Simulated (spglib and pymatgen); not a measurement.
Space group I4/mmm (No. 139); a = b = 3.1085 Å, c = 14.1409 Å, α = β = γ = 90.00°

```json
[
 {"atom": "Al", "site": "2a", "symmetry": "4/mmm", "x": "0.0000", "y": "0.0000", "z": "0.0000"},
 {"atom": "Al", "site": "4e", "symmetry": "4mm", "x": "0.0000", "y": "0.0000", "z": "0.1958"},
 {"atom": "Os", "site": "4e", "symmetry": "4mm", "x": "0.0000", "y": "0.0000", "z": "0.3926"}
]
```

Problem. Do the factor-group analysis of the Γ-point phonons.

Solution. Point group 4/mmm, 5 atoms in the primitive cell, 15 modes. Γ = 2A1g + 2Eg + 3A2u + 3Eu. Acoustic: A2u + Eu. IR active: 2A2u + 2Eu. Raman active: 2A1g + 2Eg. Silent: none. (Labels as in phonopy's character tables, standard setting.)

Structure: Materials Project mp-16521, relaxed with DFT. Analysis: spglib and pymatgen, 0.01 Å.
